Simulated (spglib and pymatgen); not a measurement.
# Lu₅Ge₄ structure problem

Data:

```yaml
crystal:
  lattice:
    - [7.36424, 0.00000, 0.00000]
    - [0.00000, 14.16996, 0.00000]
    - [0.00000, 0.00000, 7.46203]
  atoms:
    - { symbol: Lu, position: [0.62609, 0.61884, 0.16100] }
    - { symbol: Lu, position: [0.37391, 0.38116, 0.83900] }
    - { symbol: Lu, position: [0.87391, 0.38116, 0.66100] }
    - { symbol: Lu, position: [0.12609, 0.61884, 0.33900] }
    - { symbol: Lu, position: [0.12609, 0.88116, 0.33900] }
    - { symbol: Lu, position: [0.87391, 0.11884, 0.66100] }
    - { symbol: Lu, position: [0.37391, 0.11884, 0.83900] }
    - { symbol: Lu, position: [0.62609, 0.88116, 0.16100] }
    - { symbol: Lu, position: [0.47418, 0.60004, 0.67661] }
    - { symbol: Lu, position: [0.52582, 0.39996, 0.32339] }
    - { symbol: Lu, position: [0.02582, 0.39996, 0.17661] }
    - { symbol: Lu, position: [0.97418, 0.60004, 0.82339] }
    - { symbol: Lu, position: [0.97418, 0.89996, 0.82339] }
    - { symbol: Lu, position: [0.02582, 0.10004, 0.17661] }
    - { symbol: Lu, position: [0.52582, 0.10004, 0.32339] }
    - { symbol: Lu, position: [0.47418, 0.89996, 0.67661] }
    - { symbol: Lu, position: [0.79077, 0.75000, 0.49850] }
    - { symbol: Lu, position: [0.20923, 0.25000, 0.50150] }
    - { symbol: Lu, position: [0.70923, 0.25000, 0.99850] }
    - { symbol: Lu, position: [0.29077, 0.75000, 0.00150] }
    - { symbol: Ge, position: [0.71526, 0.45679, 0.96545] }
    - { symbol: Ge, position: [0.28474, 0.54321, 0.03455] }
    - { symbol: Ge, position: [0.78474, 0.54321, 0.46545] }
    - { symbol: Ge, position: [0.21526, 0.45679, 0.53455] }
    - { symbol: Ge, position: [0.21526, 0.04321, 0.53455] }
    - { symbol: Ge, position: [0.78474, 0.95679, 0.46545] }
    - { symbol: Ge, position: [0.28474, 0.95679, 0.03455] }
    - { symbol: Ge, position: [0.71526, 0.04321, 0.96545] }
    - { symbol: Ge, position: [0.42529, 0.75000, 0.38044] }
    - { symbol: Ge, position: [0.57471, 0.25000, 0.61956] }
    - { symbol: Ge, position: [0.07471, 0.25000, 0.88044] }
    - { symbol: Ge, position: [0.92529, 0.75000, 0.11956] }
    - { symbol: Ge, position: [0.66650, 0.75000, 0.85814] }
    - { symbol: Ge, position: [0.33350, 0.25000, 0.14186] }
    - { symbol: Ge, position: [0.83350, 0.25000, 0.35814] }
    - { symbol: Ge, position: [0.16650, 0.75000, 0.64186] }
```

### Question
Find the space group, the conventional cell and the occupied Wyckoff positions.

### Answer
Orthorhombic, point group mmm, Pearson symbol oP36; the primitive cell holds 36 atoms. Sites, in one of the equivalent choices of origin:

Space group Pnma (No. 62); a = 7.364 Å, b = 14.170 Å, c = 7.462 Å, α = β = γ = 90.00°

| atom | site | symmetry | x | y | z |
|---|---|---|---|---|---|
| Lu | 8d | 1 | 0.1261 | 0.6188 | 0.3390 |
| Lu | 8d | 1 | 0.0258 | 0.1000 | 0.1766 |
| Lu | 4c | .m. | 0.2092 | 0.2500 | 0.5015 |
| Ge | 8d | 1 | 0.2153 | 0.0432 | 0.5345 |
| Ge | 4c | .m. | 0.0747 | 0.2500 | 0.8804 |
| Ge | 4c | .m. | 0.3335 | 0.2500 | 0.1419 |

The structure is the DFT-relaxed one (GGA, GGA+U or r2SCAN) of Materials Project entry mp-1199467. Worked out with spglib and pymatgen to 0.01 Å.
